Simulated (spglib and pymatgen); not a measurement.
Space group I4/mmm (No. 139); a = b = 3.841 Å, c = 9.727 Å, α = β = γ = 90.00°

| atom | site | symmetry | x | y | z |
|---|---|---|---|---|---|
| Lu | 2a | 4/mmm | 0.0000 | 0.0000 | 0.0000 |
| Fe | 4d | -4m2 | 0.0000 | 0.5000 | 0.2500 |
| Si | 4e | 4mm | 0.0000 | 0.0000 | 0.3738 |

The cell is strained by -3 % along [001]; perpendicular directions and fractional coordinates are kept.

Problem. What space group results, and how do the sites split?

Solution. Tetragonal, point group 4/mmm (order 16, from 16), Pearson symbol tI10. (No energy is implied.) Sites in one of the equivalent settings:

Space group I4/mmm (No. 139); a = 3.8410 Å, b = 3.8410 Å, c = 9.4357 Å, α = 90.00°, β = 90.00°, γ = 90.00°

```tsv
atom	site	symmetry	x	y	z
Lu	2a	4/mmm	0.0000	0.0000	0.0000
Fe	4d	-4m2	0.0000	0.5000	0.2500
Si	4e	4mm	0.0000	0.0000	0.3738
```

The structure is the DFT-relaxed one (GGA, GGA+U or r2SCAN) of Materials Project entry mp-571098. Worked out with spglib and pymatgen to 0.01 Å.
